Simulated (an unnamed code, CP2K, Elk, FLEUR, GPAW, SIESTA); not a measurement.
**Code comparison for BaTe (Fm-3m, 2 atoms in the cell)**

Self-consistent single point.

```xyz
2
Lattice="0.0000 3.5000 3.5000 3.5000 0.0000 3.5000 3.5000 3.5000 0.0000" Properties=species:S:1:pos:R:3 pbc="T T T"
Ba     0.0000     0.0000     0.0000
Te     3.5000     3.5000     3.5000
```

Shared settings, as the unnamed code writes them: kpoints.mp_grid.grid = 8 8 8; scf.occupations.method = fermi_dirac; scf.occupations.width = 0.0007 Ry. Potentials and cutoffs stand in the table.

| code | model | pressure (GPa) | gap on the mesh (eV) | cutoff |
|---|---|---|---|---|
| GPAW | PBEsol, GPAW PAW datasets PBEsol (made by gpaw-setup) | -0.58 | 1.457 | 600 eV |
| unnamed code | PBEsol, default PAW files made with PBE | -0.78 | 1.516 | default |
| CP2K | PBEsol, GPW, DZVP-MOLOPT-SR-GTH basis, GTH-PBE potentials (GTH_POTENTIALS) | 0.54 | 2.029 | grid 500 Ry |
| Elk | PBEsol, all-electron FP-LAPW, Elk's shipped species files, APW+lo basis with extra local orbitals | – | 1.507 | rgkmax 7.5 |
| FLEUR | PBEsol, all-electron FLAPW (FLEUR), scalar-relativistic valence | – | 1.514 | Kmax 3.8 1/bohr |
| SIESTA | GGA PBEsol, numerical atomic orbitals TZP, PseudoDojo PBEsol standard norm-conserving potentials (rewritten from UPF to PSML) | -0.33 | 2.476 | grid 350 Ry |

A dash marks a value that a program does not give, or that is left out as unsure.

Gaps are read on the mesh.

On the unnamed code's run: spin-orbit coupling is off.

The spread over the programs that give each value: pressure within 1.32 GPa; gap on the mesh within 1.019 eV.

CP2K and SIESTA use small atom-centred bases, whose incompleteness enters pressures, forces and empty levels differently from a plane-wave cutoff. Elk and FLEUR treat all electrons, but the usual bases taken here (sphere radii, linearisation, local orbitals, empty states) were not tested for convergence, so the values are no reference for the others. The unnamed code's pressure is given at a fixed set of plane waves, as the other plane-wave codes print theirs. In the pressure, CP2K (by 1.22) lies more than 1 GPa from the median of the plane-wave programs. In the gap, CP2K (by 0.542) and SIESTA (by 0.989) lie more than 0.12 eV from the median of the plane-wave programs.

The starting cell has typed, rounded lattice constants, without a prior relaxation at this level.

Keys are those of the unnamed code.
